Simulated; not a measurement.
Defect migration in TeO2 (P4_12_12): O vacancy, charge state +2. The step: a nearby O atom hops onto the vacant site; the atom moves 2.79 Å along (-0.38, -0.38, 0.10) of the unit cell; the moving atom starts with neighbours Te at 1.87, Te at 2.25 Å and ends with Te at 1.87, Te at 2.25 Å. DFT values are from the program (plane-wave PAW, 420 eV unless said) in a cell of 48 host sites, spin-restricted, static, with no finite-size correction. The charge state is imposed; whether it is stable for some Fermi level was not computed. Forms of the defect that were not tried may lie lower. For the PBE band: the program found a first-order saddle point.

| Level | Forward barrier (eV) | Cost of the band or of the saddle's single point |
|---|---|---|
| PBE, the Γ point alone, band relaxed | 0.43 | about 28 core-minutes (a rough figure) |
| PBE, a 2×2×2 k-point mesh shifted by half a step, same geometries | 0.51 | around 120 core-seconds (rough) |
| r2SCAN at 500 eV, the Γ point alone, same geometries | … | roughly 50 core-seconds |

**Question.** Complete the blanks.

**Answer.** 
- r2SCAN at 500 eV, the Γ point alone, same geometries, Forward barrier (eV): 0.52

At the Γ point alone and the same geometries, HSE06 less PBE is +0.15 eV for this barrier.

The program is a code for electronic structure.
